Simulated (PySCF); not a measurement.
Gas-phase reaction: 5 (CH3)2SiH2 = 5 SiH4 + 2 C3H4 (allene) + 2 C2H6

Method: PySCF energies (xtb for GFN2) plus ideal-gas RRHO corrections (1 bar). † marks an energy on the PBE0/def2-TZVP geometry and frequencies; other levels use their own. 6-31G* has spherical d functions here. All species are closed-shell singlets.

GFN2-xTB gives ΔH°(298 K) = 265 kJ.

What do PBE0/def2-QZVP†, r2SCAN/def2-TZVP†, HF/6-31G* give?

PBE0/def2-QZVP†: 826 kJ; r2SCAN/def2-TZVP†: 815 kJ; HF/6-31G*: 688 kJ. For scale, ΔH°(298 K) is 265 kJ at this level, 811 kJ at ωB97M-V/def2-TZVP†, and runs from 265 to 899 kJ over the 20 levels computed († marks an energy on the PBE0/def2-TZVP geometry).
